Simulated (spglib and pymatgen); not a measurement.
# SmSnAu: a form to analyse

```
SmSnAu
1.0
    4.71823     0.00000     0.00000
   -2.35911     4.08611     0.00000
    0.00000     0.00000     7.58518
Sm Sn Au
2 2 2
Direct
  0.00000   0.00000   0.47415
  0.00000   0.00000   0.97415
  0.33333   0.66667   0.69927
  0.66667   0.33333   0.19927
  0.66667   0.33333   0.79658
  0.33333   0.66667   0.29658
```

Problem. Compute the reciprocal basis b1, b2, b3 (a_i·b_j = 2π δ_ij).

Solution. rows in 1/Å:
```
1.3317  0.7688  0.0000
0.0000  1.5377  0.0000
0.0000  0.0000  0.8284
```

Zone volume 1.696 Å⁻³.

Problem. Reduce the Γ-centred 6×6×3 Monkhorst–Pack mesh by symmetry and time reversal: how many points are left?

Solution. 14 of 108.

Structure: Materials Project mp-4304, relaxed with DFT. Worked out with spglib and pymatgen to 0.01 Å.
